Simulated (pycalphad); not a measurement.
**Effect of Ti content in Ta-Ti**

Source of the numbers: pycalphad with the COST 507 light-alloy database (1999); pressure 1 atm. The data set is of 1999 and partly superseded. Phase fractions are per mole of atoms. Diffusion is slow at the low end, where real alloys seldom reach equilibrium.

```tsv
alloy	liquidus (°C)	first solid	solidus (°C)	phases at 302 °C
Ta-9.5Ti (at.%)	2867	bcc	2708	bcc 1.00, hcp under 0.01
Ta-14.25Ti (at.%)	[?]	bcc	[?]	[?]
Ta-19Ti (at.%)	2714	bcc	2492	bcc 0.89, hcp 0.11
Ta-57Ti (at.%)	2163	bcc	1996	hcp 0.53, bcc 0.47
```

Complete the blanks.


- Ta-14.25Ti (at.%), liquidus (°C): 2790
- Ta-14.25Ti (at.%), solidus (°C): 2592
- Ta-14.25Ti (at.%), phases at 302 °C: bcc 0.94, hcp 0.06
